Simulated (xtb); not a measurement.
xtb input for C3H2F3, SMILES [CH]=CC(F)(F)F (connectivity only; charge and spin as stated), charge +1, multiplicity 1, GFN2-xTB. 

```
$ xtb mol.xyz --gfn 2 --sp --chrg 1 --uhf 0 --json
$ cat mol.xyz
8

C     -2.07235376    -0.47957832    -0.40503940
C     -0.99994888    -0.75050038     0.15170036
C      0.39953389     0.11166157     0.05812946
F      0.33464102     0.92554621    -0.95124116
F      1.36793546    -0.74116031    -0.09202863
F      0.49248640     0.75623750     1.18383438
H     -2.96073487    -0.18287022    -0.92927173
H     -0.75821859    -1.57223782     0.83544797
```

Log of the run:

```
[banner left out]
          |                Calculation Setup                |
           -------------------------------------------------



           -------------------------------------------------
          |                 G F N 2 - x T B                 |
           -------------------------------------------------

        Reference                      10.1021/acs.jctc.8b01176
      * Hamiltonian:
        H0-scaling (s, p, d)           1.850000    2.230000    2.230000
        zeta-weighting                 0.500000
      * Dispersion:
        s8                             2.700000
        a1                             0.520000
        a2                             5.000000
        s9                             5.000000
      * Repulsion:
        kExp                           1.500000    1.000000
        rExp                           1.000000
      * Coulomb:
        alpha                          2.000000
        third order                    shell-resolved
        anisotropic                    true
        a3                             3.000000
        a5                             4.000000
        cn-shift                       1.200000
        cn-exp                         4.000000
        max-rad                        5.000000


          ...................................................
          :                      SETUP                      :
          :.................................................:
          :  # basis functions                  26          :
          :  # atomic orbitals                  26          :
          :  # shells                           14          :
          :  # electrons                        34          :
          :  max. iterations                   250          :
          :  Hamiltonian                  GFN2-xTB          :
          :  restarted?                      false          :
          :  GBSA solvation                  false          :
          :  PC potential                    false          :
          :  electronic temp.          300.0000000     K    :
          :  accuracy                    1.0000000          :
          :  -> integral cutoff          0.2500000E+02      :
          :  -> integral neglect         0.1000000E-07      :
          :  -> SCF convergence          0.1000000E-05 Eh   :
          :  -> wf. convergence          0.1000000E-03 e    :
          :  Broyden damping             0.4000000          :
          :  net charge                          1          :
          :  unpaired electrons                  0          :
          ...................................................

 iter      E             dE          RMSdq      gap      omega  full diag
   1    -21.1182415 -0.211182E+02  0.742E+00    3.73       0.0  T
   2    -21.1505132 -0.322717E-01  0.420E+00    2.91       1.0  T
   3    -21.0871258  0.633874E-01  0.382E+00    3.85       1.0  T
   4    -21.1676316 -0.805058E-01  0.104E+00    3.05       1.0  T
   5    -21.1774798 -0.984828E-02  0.221E-01    3.20       1.0  T
   6    -21.1776616 -0.181816E-03  0.857E-02    3.16       1.0  T
   7    -21.1776676 -0.598140E-05  0.214E-02    3.17       1.7  T
   8    -21.1776683 -0.696083E-06  0.976E-03    3.17       3.6  T
   9    -21.1776686 -0.306531E-06  0.979E-04    3.17      36.1  T
  10    -21.1776686 -0.399805E-09  0.321E-04    3.17     110.1  T

   *** convergence criteria satisfied after 10 iterations ***

         #    Occupation            Energy/Eh            Energy/eV
      -------------------------------------------------------------
         1        2.0000           -1.1332073             -30.8361
       ...           ...                  ...                  ...
        11        2.0000           -0.7928712             -21.5751
        12        2.0000           -0.7872200             -21.4213
        13        2.0000           -0.7790594             -21.1993
        14        2.0000           -0.7778521             -21.1664
        15        2.0000           -0.7770278             -21.1440
        16        2.0000           -0.7641387             -20.7933
        17        2.0000           -0.7557306             -20.5645 (HOMO)
        18                         -0.6392780             -17.3956 (LUMO)
        19                         -0.5194592             -14.1352
        20                         -0.3045927              -8.2884
        21                         -0.1687085              -4.5908
        22                         -0.0997564              -2.7145
       ...                                ...                  ...
        26                          0.7416310              20.1808
      -------------------------------------------------------------
                  HL-Gap            0.1164526 Eh            3.1688 eV
             Fermi-level           -0.6975043 Eh          -18.9801 eV

 SCC (total)                   0 d,  0 h,  0 min,  0.005 sec
 SCC setup                      ...        0 min,  0.000 sec (  1.601%)
 Dispersion                     ...        0 min,  0.000 sec (  0.785%)
 classical contributions        ...        0 min,  0.000 sec (  0.313%)
 integral evaluation            ...        0 min,  0.001 sec ( 16.882%)
 iterations                     ...        0 min,  0.002 sec ( 45.599%)
 molecular gradient             ...        0 min,  0.002 sec ( 32.904%)
 printout                       ...        0 min,  0.000 sec (  1.789%)

         :::::::::::::::::::::::::::::::::::::::::::::::::::::
         ::                     SUMMARY                     ::
         :::::::::::::::::::::::::::::::::::::::::::::::::::::
         :: total energy             -21.003469354736 Eh    ::
         :: gradient norm              0.000187129532 Eh/a0 ::
         :: HOMO-LUMO gap              3.168836714300 eV    ::
         ::.................................................::
         :: SCC energy               -21.177667570320 Eh    ::
         :: -> isotropic ES            0.173995706855 Eh    ::
         :: -> anisotropic ES         -0.007117180126 Eh    ::
         :: -> anisotropic XC         -0.007550160992 Eh    ::
         :: -> dispersion             -0.003123044574 Eh    ::
         :: repulsion energy           0.174198215583 Eh    ::
         :: add. restraining           0.000000000000 Eh    ::
         :: total charge               1.000000000000 e     ::
         :::::::::::::::::::::::::::::::::::::::::::::::::::::

           -------------------------------------------------
          |                Property Printout                |
           -------------------------------------------------

    * Orbital Energies and Occupations

         #    Occupation            Energy/Eh            Energy/eV
      -------------------------------------------------------------
         1        2.0000           -1.1332073             -30.8361
       ...           ...                  ...                  ...
         5        2.0000           -0.9209017             -25.0590
         6        2.0000           -0.8920995             -24.2753
         7        2.0000           -0.8710288             -23.7019
         8        2.0000           -0.8701178             -23.6771
         9        2.0000           -0.8392408             -22.8369
        10        2.0000           -0.7995873             -21.7579
        11        2.0000           -0.7928712             -21.5751
        12        2.0000           -0.7872200             -21.4213
        13        2.0000           -0.7790594             -21.1993
        14        2.0000           -0.7778521             -21.1664
        15        2.0000           -0.7770278             -21.1440
        16        2.0000           -0.7641387             -20.7933
Note: The following floating-point exceptions are signalling: IEEE_DENORMAL
normal termination of xtb
        17        2.0000           -0.7557306             -20.5645 (HOMO)
        18                         -0.6392780             -17.3956 (LUMO)
        19                         -0.5194592             -14.1352
        20                         -0.3045927              -8.2884
        21                         -0.1687085              -4.5908
        22                         -0.0997564              -2.7145
        23                         -0.0968399              -2.6351
        24                         -0.0604990              -1.6463
        25                         -0.0080673              -0.2195
        26                          0.7416310              20.1808
      -------------------------------------------------------------
                  HL-Gap            0.1164526 Eh            3.1688 eV
             Fermi-level           -0.6975043 Eh          -18.9801 eV

     #   Z          covCN         q      C6AA      α(0)
     1   6 C        1.908     0.122    28.106     8.562
     2   6 C        2.859     0.005    27.898     8.657
     3   6 C        3.306     0.547    16.881     6.568
     4   9 F        0.792    -0.083    10.092     3.753
     5   9 F        0.792    -0.077    10.042     3.743
     6   9 F        0.792    -0.075    10.025     3.740
     7   1 H        0.926     0.264     0.825     1.420
     8   1 H        0.924     0.297     0.717     1.324

 Mol. C6AA /au·bohr⁶  :        661.883939
 Mol. C8AA /au·bohr⁸  :      15235.288122
 Mol. α(0) /au        :         37.767785


Wiberg/Mayer (AO) data.
largest (>0.10) Wiberg bond orders for each atom

 ---------------------------------------------------------------------------
     #   Z sym  total        # sym  WBO       # sym  WBO       # sym  WBO
 ---------------------------------------------------------------------------
     1   6 C    3.723 --     2 C    2.449     7 H    0.907
     2   6 C    3.973 --     1 C    2.449     8 H    0.765     3 C    0.676
     3   6 C    3.890 --     4 F    1.040     5 F    1.039     6 F    1.035
                             2 C    0.676
     4   9 F    1.243 --     3 C    1.040
     5   9 F    1.251 --     3 C    1.039
     6   9 F    1.257 --     3 C    1.035
     7   1 H    0.930 --     1 C    0.907
     8   1 H    0.912 --     2 C    0.765
 ---------------------------------------------------------------------------

Topologies differ in total number of bonds
Writing topology from bond orders to xtbtopo.mol

molecular dipole:
                 x           y           z       tot (Debye)
 q only:       -2.301      -1.121      -0.033
   full:       -2.422      -1.208      -0.015       6.880
molecular quadrupole (traceless):
                xx          xy          yy          xz          yz          zz
 q only:        8.859       3.597      -3.497       3.456      -1.707      -5.363
  q+dip:       10.758       3.566      -4.331       5.078      -2.773      -6.427
   full:        9.583       4.300      -3.495       3.754      -2.327      -6.088


           -------------------------------------------------
          | TOTAL ENERGY              -21.003469354736 Eh   |
          | GRADIENT NORM               0.000187129532 Eh/α |
          | HOMO-LUMO GAP               3.168836714300 eV   |
           -------------------------------------------------

------------------------------------------------------------------------
------------------------------------------------------------------------
 total:
 SCF:
```

The run converged.

Cost: around 0.03 core-seconds (rough).
